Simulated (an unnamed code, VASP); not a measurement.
# Ta5Ti3N8 (random alloy of the rock-salt TiN-TaN line, x = 0.625): VASP beside the unnamed code, part 2 of 2

One calculation is typed for both programs; each brings its own data sets. How far apart do they land? Of the first pair: The structure shown is the start of the unnamed-code relaxation below; VASP solves that cell, so the two are compared at the walk's first step.

VASP 6.6.1 and the unnamed code.

So far: The structure; the unnamed code: relaxation, PBE.

**3. VASP: single point, PBE, start cell, pair 1**

Level of this step: PBE, no spin polarisation; plane waves and PAW (Ti_sv, N, Ta_pv) (VASP).

The same cell, functional, mesh and smearing now go to VASP, with its own data sets.

Lines of VASP's logs that name or quote its potential files are left out.

INCAR reads:

```
SYSTEM = Ta5Ti3N8
PREC = Accurate
ENCUT = 520
EDIFF = 1E-06
NELM = 120
ISMEAR = -1
SIGMA = 0.1
LREAL = Auto
ALGO = Normal
GGA = PE
NBANDS = 312
LASPH = .TRUE.
LORBIT = 11
LWAVE = .FALSE.
LCHARG = .FALSE.
ISIF = 2
GGA_COMPAT = .FALSE.
KPAR = 8
```

POSCAR reads:

```
Ta5Ti3N8
1.0
    8.7125000000      0.0000000000      0.0000000000
    0.0000000000      8.7125000000      0.0000000000
    0.0000000000      0.0000000000      8.7125000000
Ti N Ta
12 32 20
Direct
    0.0037302726      0.9985997131      0.9987948350
    0.9984045911      0.2490903874      0.7484189383
    0.0002754663      0.5014175036      0.0006886657
    0.9995179340      0.7513457676      0.2519253945
    0.2527517934      0.7504275466      0.4991449067
    0.4992137733      0.0001032999      0.9985767575
    0.7471793400      0.0012625538      0.7518163558
    0.4992941176      0.7444131994      0.2523845050
    0.7496929699      0.4997302726      0.2500430416
    0.7505652798      0.7493142037      0.0011362984
    0.5000975610      0.7494748924      0.7530559541
    0.7470760402      0.5007173601      0.7511621234
    0.2475408895      0.0019856528      0.9947202296
    0.2494347202      0.2533601148      0.2452682927
    0.9974748924      0.9995982783      0.2479770445
    0.0026284075      0.2520746055      0.0011477762
    0.2478507891      0.9993916786      0.5012223816
    0.2480573888      0.2484591105      0.7499684362
    0.0016987088      0.9995638451      0.7479598278
    0.9985423242      0.2504447633      0.5048149211
    0.2491936872      0.4973773314      0.9991965567
    0.2521434720      0.7506571019      0.2520286944
    0.9993228121      0.5011190818      0.2498249641
    0.9967862267      0.7466743185      0.9988407461
    0.2453601148      0.4993055954      0.5018995696
    0.2495380201      0.7504275466      0.7509440459
    0.0008723099      0.5002812052      0.7525853659
    0.9985308465      0.7509670014      0.5001779053
    0.7515982783      0.9989670014      0.0028120516
    0.7503931133      0.2516958393      0.2478048780
    0.5007173601      0.0019397418      0.2480344333
    0.4962869440      0.2525681492      0.0009411765
    0.7545251076      0.9957302726      0.5028407461
    0.7519770445      0.2495839311      0.7486140603
    0.4985710187      0.0012051650      0.7473744620
    0.4997647059      0.2519942611      0.5017159254
    0.7514146341      0.5005337159      0.0015724534
    0.7550186514      0.7510129125      0.2497675753
    0.4974232425      0.4988120516      0.2477130560
    0.4996040172      0.7522639885      0.0004935438
    0.7520688666      0.5058020086      0.4994318508
    0.7493371593      0.7515638451      0.7492682927
    0.5029670014      0.4997532281      0.7485796270
    0.4998335725      0.7526657102      0.5008550933
    0.0040057389      0.2482525108      0.2507317073
    0.2492625538      0.9991162123      0.2526025825
    0.2501004304      0.2513400287      0.9974748924
    0.0020659971      0.9984275466      0.4997187948
    0.2474375897      0.0005394548      0.7538134864
    0.2482754663      0.2538880918      0.5001205165
    0.2482754663      0.5028751793      0.2511793400
    0.2526025825      0.7534921090      0.0050157819
    0.0003672884      0.5020143472      0.5007173601
    0.0005279770      0.7517474892      0.7494863702
    0.2504562410      0.5002697274      0.7484648494
    0.5009354376      0.2513629842      0.2474949785
    0.7493945481      0.0000688666      0.2468522238
    0.7507948350      0.2469899570      0.9999081779
    0.4999368723      0.9982209469      0.5029210904
    0.5037360115      0.2507776184      0.7472482066
    0.7518393113      0.2501119082      0.4995695839
    0.5012223816      0.5003156385      0.0001836442
    0.5050329986      0.4956556671      0.4985136298
    0.7512883788      0.7505538020      0.5006370158
```

KPOINTS reads:

```
Automatic mesh
0
Gamma
2 2 2
0 0 0
```

PAW data sets: Ti_sv, N and Ta_pv (PBE family, release 64).

Started as:

```sh
$ mpirun -np 8 vasp_std
```

Numbers of over 12 decimals in the logs are rounded to 6 here.

Output:

```text
[banner, memory and clock lines left out]
running    8 mpi-ranks, on    1 nodes
[...]
|                                                                             |
|           W    W    AA    RRRRR   N    N  II  N    N   GGGG   !!!           |
|           W    W   A  A   R    R  NN   N  II  NN   N  G    G  !!!           |
|           W    W  A    A  R    R  N N  N  II  N N  N  G       !!!           |
|           W WW W  AAAAAA  RRRRR   N  N N  II  N  N N  G  GGG   !            |
|           WW  WW  A    A  R   R   N   NN  II  N   NN  G    G                |
|           W    W  A    A  R    R  N    N  II  N    N   GGGG   !!!           |
|                                                                             |
|     For optimal performance we recommend to set                             |
|       NCORE = 2 up to number-of-cores-per-socket                            |
|     NCORE specifies how many cores store one orbital (NPAR=cpu/NCORE).      |
|     This setting can greatly improve the performance of VASP for DFT.       |
|     The default, NCORE=1 might be grossly inefficient on modern             |
|     multi-core architectures or massively parallel machines. Do your        |
|     Unfortunately you need to use the default for GW and RPA                |
|     calculations (for HF NCORE is supported but not extensively tested      |
|     yet).                                                                   |
|                                                                             |

 LDA part: xc-table for (Slater+PW92), standard interpolation
 POSCAR, INCAR and KPOINTS ok, starting setup
[...]
entering main loop
       N       E                     dE             d eps       ncg     rms          rms(c)
DAV:   1     0.747765259693E+04    0.74777E+04   -0.26005E+05  4992   0.194E+03
DAV:   2     0.499497246757E+03   -0.69782E+04   -0.67111E+04  4992   0.612E+02
DAV:   3    -0.669001001462E+03   -0.11685E+04   -0.11151E+04  6152   0.215E+02
DAV:   4    -0.785415513063E+03   -0.11641E+03   -0.11320E+03  6872   0.648E+01
[...]
DAV:  23    -0.673875979318E+03   -0.88496E-06   -0.19520E-05  6448   0.164E-02    0.115E-02
DAV:  24    -0.673875980714E+03   -0.13964E-05   -0.93203E-06  5816   0.124E-02    0.913E-03
DAV:  25    -0.673875980622E+03    0.91612E-07   -0.39141E-06  4728   0.865E-03
   1 F= -.67387598E+03 E0= -.67339956E+03  d E =-.952837E+00
```

Hardware: 8 MPI ranks of AMD EPYC 9R45 (Zen 5), shared host.

Parts of OUTCAR (step 3):

```text
  Total       11.7543773     11.7345728     11.3547446      0.2446858     -0.2433619     -0.0243741
  in kB       28.4761869     28.4282084     27.5080357      0.5927765     -0.5895693     -0.0590487
  external PRESSURE =      28.1374770 kB  Pullay stress =       0.0000000 kB

 POSITION                                       TOTAL-FORCE (eV/Angst)
 -----------------------------------------------------------------------------------
      0.03250      8.70030      8.70200        -0.668185     -0.206789     -0.114880
      8.69860      2.17020      6.52060        -0.181619      0.082064      0.664554
      0.00240      4.36860      0.00600        -0.514995      0.195652     -0.072932
      8.70830      6.54610      2.19490        -0.038061     -0.174943     -0.491968
      2.20210      6.53810      4.34880        -0.126332     -0.067466     -0.053361
      4.34940      0.00090      8.70010         0.401086     -0.419415     -0.271234
      6.50980      0.01100      6.55020         0.202746     -0.310674      0.579095
      4.35010      6.48570      2.19890         0.539364      0.383353     -0.390651
      6.53170      4.35390      2.17850         0.206749      0.585453     -0.386782
      6.53930      6.52840      0.00990        -0.074709      0.042876     -0.153629
      4.35710      6.52980      6.56100         0.300314      0.192865      0.025989
      6.50890      4.36250      6.54450         0.457068      0.185910      0.370952
      2.15670      0.01730      8.66650         0.394572     -0.175860      1.018123
      2.17320      2.20740      2.13690         0.436732     -0.224997      0.352732
[...]
-----------------------------------------------------------------------------------
    total drift:                               -0.011541      0.000506     -0.014664

  FREE ENERGIE OF THE ION-ELECTRON SYSTEM (eV)
  ---------------------------------------------------
  free  energy   TOTEN  =      -673.8759806224 eV

  energy  without entropy=     -672.9231436752  energy(sigma->0) =     -673.39956215

[... 1 further part left out ...]
```

This run has no spin polarisation, so a moment on Ti, if there is one, isn't seen. The k-mesh is coarse for a metal.

**4. Side by side**

Known differences besides the potentials themselves: the data sets hold 564 valence electrons in the unnamed code (on its default PAW (the set named soft_2) files) and 524 in VASP; the cutoff is 420 eV in the unnamed code and 520 eV in VASP (PREC = Accurate, projectors in real space). Total energies have different zeros and are not compared.

Forces on 9 of the 64 atoms, those with the largest forces and the largest differences (eV/Å; atoms numbered as in POSCAR):

```
atom        unnamed x, y, z           VASP x, y, z
 N13   0.393, -0.173, 1.010   0.395, -0.176, 1.018
 N19   -0.791, 0.459, 0.552   -0.808, 0.469, 0.566
 N25   0.893, 0.808, -0.301   0.898, 0.819, -0.302
 N27  -0.443, -0.257, 0.110  -0.456, -0.268, 0.121
 N32  0.619, -0.762, -0.251  0.626, -0.774, -0.256
 N35   0.359, -0.459, 0.734   0.370, -0.471, 0.749
Ta60   0.166, -0.265, 0.960   0.171, -0.268, 0.968
Ta62   0.641, 0.855, -0.227   0.648, 0.866, -0.228
Ta63   -0.236, 1.409, 0.007   -0.237, 1.425, 0.008
```

The forces differ by 7.1 meV/Å r.m.s., which is 1.8 % of the r.m.s. force of 0.400 eV/Å (both taken over all components).

**5. The unnamed code: relaxation, PBE**

This run makes the geometry at which the two programs are then compared. The cell compared in this pair holds 664.81 Å³, against 661.35 Å³ for the pair before.

The structure compared here is the end of the unnamed-code relaxation.

This is the run of step 2 again, met here at its other cell.

**6. VASP: single point, PBE, relaxed cell, pair 2**

The same cell, functional, mesh and smearing now go to VASP, with its own data sets.

INCAR: that of step 3 with these lines changed.

```diff
@@ -2,3 +2,3 @@
 PREC = Accurate
-ENCUT = 520
+ENCUT = 600
 EDIFF = 1E-06
```

POSCAR reads:

```
Ta5Ti3N8
1.0
    8.6370470000      0.0012690000     -0.0072610000
    0.0012690000      8.6367390000     -0.0024340000
   -0.0072610000     -0.0024340000      8.9121150000
Ti N Ta
12 32 20
Direct
    0.9970500000      0.9957500000      0.9874100000
    0.9969100000      0.2498700000      0.7658600000
    0.9950500000      0.5046200000      0.9905500000
    0.9962200000      0.7486300000      0.2523800000
    0.2519900000      0.7498600000      0.4850900000
    0.5030800000      0.9950500000      0.9879300000
    0.7507000000      0.0004700000      0.7668100000
    0.5041100000      0.7506300000      0.2553400000
    0.7527600000      0.5069500000      0.2540800000
    0.7512800000      0.7504200000      0.9928100000
    0.5037800000      0.7511400000      0.7600900000
    0.7512600000      0.5008100000      0.7627100000
    0.2497500000      0.0003100000      0.0110700000
    0.2501900000      0.2503700000      0.2341500000
    0.0008000000      0.9973400000      0.2383000000
    0.9998100000      0.2499400000      0.0066100000
    0.2504200000      0.9973500000      0.5119900000
    0.2473900000      0.2503400000      0.7358700000
    0.9975300000      0.0032200000      0.7431000000
    0.0007500000      0.2508000000      0.5127900000
    0.2458600000      0.4995600000      0.0149000000
    0.2504700000      0.7497200000      0.2425800000
    0.9974200000      0.5026700000      0.2409100000
    0.9970600000      0.7504900000      0.0079700000
    0.2502900000      0.5037700000      0.5154400000
    0.2543600000      0.7507200000      0.7393800000
    0.9981100000      0.4978300000      0.7453200000
    0.0038100000      0.7504000000      0.5045500000
    0.7503300000      0.9983700000      0.0070500000
    0.7495400000      0.2543400000      0.2386100000
    0.4996600000      0.9964400000      0.2394800000
    0.5002800000      0.2458700000      0.0169900000
    0.7500300000      0.0003900000      0.5128100000
    0.7522000000      0.2507100000      0.7401300000
    0.5030200000      0.9990500000      0.7442300000
    0.4994800000      0.2506000000      0.5179800000
    0.7518500000      0.5025200000      0.0035300000
    0.7497300000      0.7476400000      0.2434500000
    0.5022500000      0.5026700000      0.2387200000
    0.5020900000      0.7520100000      0.0024500000
    0.7500700000      0.5003000000      0.5034300000
    0.7490300000      0.7505000000      0.7471900000
    0.5046100000      0.5033700000      0.7381500000
    0.4973400000      0.7503100000      0.5026700000
    0.9979100000      0.2512500000      0.2589400000
    0.2496700000      0.9967400000      0.2609100000
    0.2489300000      0.2495700000      0.9842400000
    0.9993400000      0.9993500000      0.4904000000
    0.2499700000      0.9976000000      0.7641900000
    0.2487900000      0.2509800000      0.4861900000
    0.2478300000      0.5034700000      0.2638900000
    0.2485800000      0.7506600000      0.9903800000
    0.0001800000      0.5015700000      0.4905100000
    0.9990200000      0.7508900000      0.7621200000
    0.2508800000      0.5032700000      0.7649000000
    0.5019100000      0.2491300000      0.2641500000
    0.7508100000      0.9956600000      0.2557300000
    0.7512900000      0.2502900000      0.9861400000
    0.5010300000      0.9973100000      0.4909000000
    0.5024100000      0.2509000000      0.7678700000
    0.7515800000      0.2499700000      0.4913200000
    0.5026900000      0.5028300000      0.9890700000
    0.5000000000      0.5033600000      0.4879500000
    0.7493500000      0.7507800000      0.4935300000
```

KPOINTS is that of step 3.

Started as:

```sh
$ mpirun -np 8 vasp_std
```

Output:

```text
[banner, memory and clock lines left out]
running    8 mpi-ranks, on    1 nodes
[...]
[... a notice as in an earlier step ...]

 LDA part: xc-table for (Slater+PW92), standard interpolation
 POSCAR, INCAR and KPOINTS ok, starting setup
[...]
entering main loop
       N       E                     dE             d eps       ncg     rms          rms(c)
DAV:   1     0.792303293882E+04    0.79230E+04   -0.28245E+05  4992   0.214E+03
DAV:   2     0.599042179132E+03   -0.73240E+04   -0.70524E+04  4992   0.655E+02
DAV:   3    -0.652830038357E+03   -0.12519E+04   -0.11883E+04  6056   0.230E+02
DAV:   4    -0.785266825933E+03   -0.13244E+03   -0.12865E+03  6848   0.710E+01
[...]
DAV:  22    -0.675687917476E+03    0.22980E-05   -0.65929E-05  6488   0.329E-02    0.140E-02
DAV:  23    -0.675687919716E+03   -0.22404E-05   -0.15807E-05  6520   0.149E-02    0.935E-03
DAV:  24    -0.675687920006E+03   -0.28934E-06   -0.62964E-06  5328   0.116E-02
   1 F= -.67568792E+03 E0= -.67526393E+03  d E =-.847989E+00
```

Parts of OUTCAR (step 6):

```text
  Total        2.2956839      2.3007753      1.7754305     -0.0016391     -0.0072580      0.0012065
  in kB        5.5325729      5.5448431      4.2787679     -0.0039502     -0.0174918      0.0029077
  external PRESSURE =       5.1187280 kB  Pullay stress =       0.0000000 kB

 POSITION                                       TOTAL-FORCE (eV/Angst)
 -----------------------------------------------------------------------------------
      8.60566      8.59889      8.79025         0.000500      0.004651     -0.001116
      8.60511      2.15746      6.81759         0.000472      0.003835     -0.008966
      8.58774      4.35712      8.81944         0.002469     -0.006947      0.001296
      8.60352      6.46637      2.24018         0.003313     -0.000759     -0.001182
      2.17388      6.47548      4.31952        -0.000591      0.000978      0.011637
      4.33921      8.59222      8.79847         0.000480     -0.000709      0.001437
      6.47826      0.00315      6.82845        -0.003027      0.000660     -0.002989
      4.35312      6.48301      2.27013        -0.008269     -0.004370     -0.007229
      6.50042      4.37873      2.25769         0.003876     -0.001982     -0.004829
      6.48258      6.47972      8.84076        -0.004206     -0.001264      0.004361
      4.34661      6.48619      6.76852         0.002393      0.001291     -0.005539
      6.48377      4.32446      6.79069         0.000830      0.001437     -0.006361
      2.15702      0.00297      0.09684         0.001171      0.002423      0.004101
      2.15952      2.16213      2.08435        -0.003005      0.000082      0.002571
[...]
-----------------------------------------------------------------------------------
    total drift:                                0.001910     -0.005124     -0.011125

  FREE ENERGIE OF THE ION-ELECTRON SYSTEM (eV)
  ---------------------------------------------------
  free  energy   TOTEN  =      -675.6879200056 eV

  energy  without entropy=     -674.8399312617  energy(sigma->0) =     -675.26392563

[... 1 further part left out ...]
```

The run ends at a pressure of 0.51 GPa, with forces up to 0.015 eV/Å.

**7. Side by side**

What differs besides the data sets and the points named for the pairs above, as far as they apply: the data sets hold 564 valence electrons in the unnamed code (on its default PAW (the set named soft_2) files) and 524 in VASP; the cutoff is 420 eV in the unnamed code and 600 eV in VASP (PREC = Accurate, projectors in real space). Total energies have different zeros and are not compared.

The two programs side by side:

```
      quantity  unnamed  VASP  difference
pressure (GPa)   -0.02  0.51       -0.53
```

The largest component of a force difference here is 14 meV/Å.

**8. Outcome**

```json
{
  "r.m.s. force difference (single point, PBE, start cell, pair 1)": "1.8 % of the r.m.s. force",
  "difference in pressure (single point, PBE, relaxed cell, pair 2)": "-0.53 GPa"
}
```

The r.m.s. force difference is 1.8 % of the r.m.s. force (single point, PBE, start cell, pair 1), within the 3 % picked in this series as the mark of a large difference. The data sets hold unlike numbers of valence electrons (564 in the unnamed code and 524 in VASP), so part of the differences may come from the potentials. Such differences can come from data sets, numerical settings and the points named under the comparisons, not from the functional's error against experiment.

[Lines on the potential files, build, host, timing and source positions are cut from VASP's logs without a mark.]

[Logs are printed without paths, hosts, clocks, repeated set-up lines and the standing remarks that a program may print on its own settings, such as how far it seeks lower states.]

[Hosts, paths, dates, database ids (printed as entryN), source tags and the programs' standing remarks are cut or masked in the printed files.]

[VASP runs that did not converge can be left out without a line of their own.]
